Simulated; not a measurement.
Input (CCSD(T)/aug-cc-pVDZ):

Input for the program:
```yaml
crystal:
  periodic: [false, false, false]
  atoms:
    - {symbol: Ge, position_ang: [-1.07623954, -0.33385823, 0.28248897]}
    - {symbol: F, position_ang: [-1.65312150, 1.36401441, -0.11715138]}
    - {symbol: Br, position_ang: [1.44717150, -0.01985350, -0.19308514]}
    - {symbol: H, position_ang: [-1.33324393, -0.89779389, -1.22730481]}
basis:
  gaussian:
    orbitals: aug-cc-pVDZ
total_charge: -1
magnetization: {spin_polarized: false}
correlation: {method: ccsd_t, electrons: outside_noble_gas}
output: {forces: true}
```

End of the output:

```
mean field evaluation 2: about -129195.8136 eV, gradient 1.3e1 eV
mean field evaluation 4: about -129196.4863 eV, gradient 1.3e0 eV
mean field evaluation 8: about -129196.5023 eV, gradient 5.4e-2 eV
mean field evaluation 16: about -129196.4566 eV, gradient 1.2e0 eV
mean field -129196.50232053 eV, -4747.8838877449 hartree, gradient 2.6e-6 eV, S^2 0.000000; 0 other end points of the search recorded, 0 dependent functions left out
29 core orbitals not correlated
reference -129196.50232053 eV, -4747.8838877449 hartree; 10, 10 occupied and 65, 65 virtual orbitals, 1095 factors
densities: 0.39 GiB planned
second order -11.82162757 eV of doubles, -0.00000000 eV of singles
coupled cluster: 0.28 GiB planned
cycle   1  -12.10377307 eV  change   -2.8e-1 eV  update   1.0e-1
cycle   2  -12.41098629 eV  change   -3.1e-1 eV  update   3.4e-2
cycle   3  -12.50273478 eV  change   -9.2e-2 eV  update   1.8e-2
cycle   4  -12.50087824 eV  change    1.9e-3 eV  update   4.1e-3
cycle   5  -12.49740739 eV  change    3.5e-3 eV  update   1.9e-3
cycle   6  -12.49766546 eV  change   -2.6e-4 eV  update   6.3e-4
cycle   7  -12.49781802 eV  change   -1.5e-4 eV  update   3.1e-4
cycle   8  -12.49774451 eV  change    7.4e-5 eV  update   1.3e-4
cycle   9  -12.49774790 eV  change   -3.4e-6 eV  update   6.0e-5
cycle  10  -12.49777684 eV  change   -2.9e-5 eV  update   2.5e-5
cycle  11  -12.49776467 eV  change    1.2e-5 eV  update   1.0e-5
cycle  12  -12.49776338 eV  change    1.3e-6 eV  update   4.0e-6
perturbative correction -0.35442092 eV, -0.0130247285 hartree
the calculation of the forces begins
Total energy: -129209.35450482 eV, -4748.3561968062 hartree
Atom 0 at    -1.076240    -0.333858     0.282489 Å, force    -0.005321    -0.281044     0.046898 eV/Å
Atom 1 at    -1.653121     1.364014    -0.117151 Å, force    -0.050862     0.245496    -0.060051 eV/Å
Atom 2 at     1.447172    -0.019853    -0.193085 Å, force     0.034933     0.022798    -0.021446 eV/Å
Atom 3 at    -1.333244    -0.897794    -1.227305 Å, force     0.021249     0.012751     0.034599 eV/Å
Dipole moment:     0.062294    -0.251002     0.110260 e Å
```

It need not be the lowest isomer of its formula. Whether it binds its extra electron was not tested at this geometry.
